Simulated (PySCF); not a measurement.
Gas-phase reaction: 2 GeO + 3 H2O2 → 2 GeH3 + 4 O2

Energies from PySCF (xtb for GFN2), thermal terms from the rigid-rotor harmonic-oscillator model, ideal gas at 1 bar. S°(298 K) at PBE0/def2-TZVP differs from the NASA 1993 table for H2O2 (-8 J/mol/K); whether the harmonic model or the table's entry is off was not settled. † marks an energy on the PBE0/def2-TZVP geometry and frequencies; other levels use their own. CCSD(T) freezes the core. 6-31G* has spherical d functions here. Open shells (unrestricted): GeH3 (multiplicity 2), O2 (multiplicity 3); the rest are closed-shell singlets. GFN2 has no spin-polarisation term. Ge: all electrons, no relativistic terms. No R ln 2 is added for the mirror-image form of H2O2. GeH3: computed as isolated molecules; such fragments, hydroxides, amides, oligomers or adducts are transient or little studied in the gas. CCSD(T) isn't extrapolated to the basis-set limit; its ΔH°(298 K) is 710.2 kJ in def2-SVP and 841.8 kJ in def2-TZVPP. The harmonic model lacks anharmonicity and excited electronic states, which grow with temperature; levels with a mode under 35 cm⁻¹ are left out. Internal rotation in H2O2 is treated as a harmonic vibration of one conformer, which makes the entropy rough. Warning, large T1 diagnostic: GeO (CCSD(T)/def2-SVP†). Warning, point group unlike the PBE0 one: H2O2 (GFN2-xTB).

| level | ΔE electronic, kJ | ΔH°(298 K), kJ | ΔS°(298 K), J/K | ΔG°(1800 K), kJ |
|---|---|---|---|---|
| BLYP/def2-TZVP† | 867 | 794 | 151 | 503 |
| CCSD(T)/def2-SVP† | 783 | 710 | 151 | 419 |
| GFN2-xTB | 2263 | 2189 | 144 | 1909 |
| HF/6-31G* | 338 | 259 | 152 | -33 |
| HF/def2-TZVP† | 404 | 331 | 151 | 41 |
| PBE0/def2-SVP† | 698 | 625 | 151 | 334 |
| PBE0/def2-TZVP | 775 | 702 | 151 | 411 |
| r2SCAN/def2-TZVP† | 747 | 675 | 151 | 384 |
ΔH° is lowest at HF/6-31G* and highest at GFN2-xTB. No reference value is set beside these.
